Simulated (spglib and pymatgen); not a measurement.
Space group Pnma (No. 62); a = 6.883 Å, b = 4.399 Å, c = 7.583 Å, α = β = γ = 90.00°

| atom | site | symmetry | x | y | z |
|---|---|---|---|---|---|
| Ho | 4c | .m. | 0.0124 | 0.2500 | 0.2003 |
| Ga | 4c | .m. | 0.1751 | 0.2500 | 0.5779 |
| Pt | 4c | .m. | 0.2225 | 0.7500 | 0.4059 |

The cell is strained by +3 % along [001]; perpendicular directions and fractional coordinates are kept.

Problem. Give the symmetry of the changed crystal and its independent sites.

Solution. Orthorhombic, point group mmm (order 8, from 8), Pearson symbol oP12. Geometry alone; nothing is said of energy. Sites in one of the equivalent settings:

Space group Pnma (No. 62); a = 6.8835 Å, b = 4.3987 Å, c = 7.8107 Å, α = 90.00°, β = 90.00°, γ = 90.00°

```tsv
atom	site	symmetry	x	y	z
Ho	4c	.m.	0.0124	0.2500	0.2003
Ga	4c	.m.	0.1751	0.2500	0.5780
Pt	4c	.m.	0.2225	0.7500	0.4059
```

Coordinates from mp-1102757 of the Materials Project (computed, not measured). Worked out with spglib and pymatgen to 0.01 Å.
